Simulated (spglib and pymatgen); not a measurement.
Film: SmPdPb, P-62m (No. 189), a = b = 7.7535 Å, c = 4.0640 Å, α = β = 90.00°, γ = 120.00°.

Substrate: TiO2, P4₂/mnm (No. 136), a = b = 4.5998 Å, c = 2.9592 Å, α = β = γ = 90.00°; face (110).

Problem. How well do low-index faces of SmPdPb match TiO2 (110)? Give a small common cell within about 3 % in length and 1 % in angle.

Solution. Several could match; the one computed here: lattice matching after Zur and McGill, cells up to 250 Å², about 3 % in length and 1 % in angle, strain as put on the film; geometry alone, chemistry at the interface ignored.

```csv
film face,film meshes,substrate meshes,area (Å²),side 1 (Å),side 2 (Å),angle (°),strain 1 (%),strain 2 (%)
(001),none,–,–,–,–,–,–,–
(100),6,10,192.5,8.79,22.01,83.9,+0.5,+1.2
(110),none,–,–,–,–,–,–,–
(101),none,–,–,–,–,–,–,–
```

TiO2: Structure: Materials Project mp-2657, relaxed with DFT.

Coordinates from mp-1079245 of the Materials Project (computed, not measured). Worked out with spglib and pymatgen to 0.01 Å.
